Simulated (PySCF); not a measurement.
**Computed properties of C2H6AlF2N, SMILES [F][Al]([N](C)C)[F]**

C₂H₆AlF₂N, SMILES C[N](C)[Al]([F])[F]. Coordinates come from a B3LYP-D3(BJ)/def2-SVP optimisation. The structure was generated by enumeration; whether it is a known compound was not checked. One conformer was computed; it need not be the lowest. All values are computed for the isolated molecule unless a solvent is named; none is compared with measurement here.

**Structure.** The optimised structure has C2v symmetry. All 30 harmonic modes at B3LYP-D3(BJ)/def2-SVP (PySCF) are real, so it is a minimum. With heavy atoms numbered as in [Al:1]([F:2])([F:3])[N:4]([CH3:5])[CH3:6], the shortest bond between them is N4–C5 at 1.452 Å and the longest Al1–N4 at 1.760 Å.

**Vibrations.** The strongest infrared lines (harmonic, unscaled, degenerate partners summed) lie at 1032 cm⁻¹ (137 km/mol, H 39 %, C 32 %, N 21 %), 958 cm⁻¹ (121 km/mol, Al 53 %, F 47 %), 2970 cm⁻¹ (114 km/mol, H 97 %). The softest mode is at 80 cm⁻¹ and the zero-point energy is 54.8 kcal/mol.

**Electronic structure.** ωB97X/def2-TZVP (PySCF) places the frontier levels at -9.19 and 1.32 eV, a gap of 10.51 eV, and gives a dipole moment of 2.32 D and a mean polarisability of 52.6 bohr³. PBE/def2-TZVP (PySCF) at the same geometry gives -5.52 and -1.55 eV, so its gap is 6.54 eV narrower. An orbital gap is neither the optical nor the fundamental gap.

**Excitations.** TDA-PBE0/def2-SVPD (PySCF) has S1 at 4.71 eV (263 nm, f = 0.023, weak); the most intense of the 10 singlets computed lies at 6.36 eV (f = 0.16). T1 (TDA) is at 4.35 eV, 0.36 eV under S1. TDA-PBE/def2-SVPD (PySCF) puts S1 at 4.00 eV. No vertical singlet excitation falls in the visible range (under 3.1 eV).

**NMR.** GIAO shifts at HF/pcSseg-1 (PySCF) (non-relativistic, atoms alike by connectivity averaged): ¹³C at 38.5 ppm against TMS; ¹H at 2.8 ppm against TMS; ¹⁹F at -170.1 ppm against CFCl3.
